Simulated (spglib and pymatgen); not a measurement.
Space group I4/mmm (No. 139); a = 4.180 Å, b = 4.180 Å, c = 12.977 Å, α = 90.00°, β = 90.00°, γ = 90.00°

```
atom  site  symmetry       x       y       z
----  ----  --------  ------  ------  ------
Cu      4c      mmm.  0.0000  0.5000  0.0000
Sn      4e       4mm  0.0000  0.0000  0.3440
Au      4e       4mm  0.0000  0.0000  0.1292
```

Task: Expand the sites to the full conventional cell.

Result: 12 atoms, in fractional coordinates:

```tsv
atom	x	y	z
Cu	0.0000	0.5000	0.0000
Cu	0.0000	0.5000	0.5000
Cu	0.5000	0.0000	0.0000
Cu	0.5000	0.0000	0.5000
Sn	0.0000	0.0000	0.3440
Sn	0.0000	0.0000	0.6560
Sn	0.5000	0.5000	0.1560
Sn	0.5000	0.5000	0.8440
Au	0.0000	0.0000	0.1292
Au	0.0000	0.0000	0.8708
Au	0.5000	0.5000	0.3708
Au	0.5000	0.5000	0.6292
```

Structure: Materials Project mp-1071623, relaxed with DFT. Analysis: spglib and pymatgen, 0.01 Å.
